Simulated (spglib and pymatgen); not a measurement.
## Ru3W: one structure

A powder of Ru3W is hexagonal.

Simulated powder pattern, Co Kα, λ = 1.79026 Å (kinematic, ideal powder, no thermal factors, no anomalous dispersion; the 18 strongest lines at most, above 1 %, up to 2θ = 90°):

```csv
2θ (°),I/Imax (%)
21.78,3.4
32.42,8.7
38.20,3.9
44.40,25
48.56,26
50.95,100
63.40,2.2
65.43,2.9
67.89,14
81.75,18
88.88,1.0
```

Question: Index the lines and give the lattice centring and cell parameters.

Answer: Centring P, a = b = 5.4715 Å, c = 4.3541 Å, α = β = 90.00°, γ = 120.00°. Lines: 21.78° (1 0 -1 0), 32.42° (1 0 -1 1), 38.20° (1 1 -2 0), 44.40° (2 0 -2 0), 48.56° (0002), 50.95° (2 0 -2 1), 63.40° (1 1 -2 2), 65.43° (2 1 -3 1), 67.89° (2 0 -2 2), 81.75° (2 2 -4 0), 88.88° (3 0 -3 2). The structure behind the pattern has space group P6₃/mmc (No. 194); the lines alone need not fix it.

The structure is the DFT-relaxed one (GGA, GGA+U or r2SCAN) of Materials Project entry mp-862655. (spglib and pymatgen; tolerance 0.01 Å.)
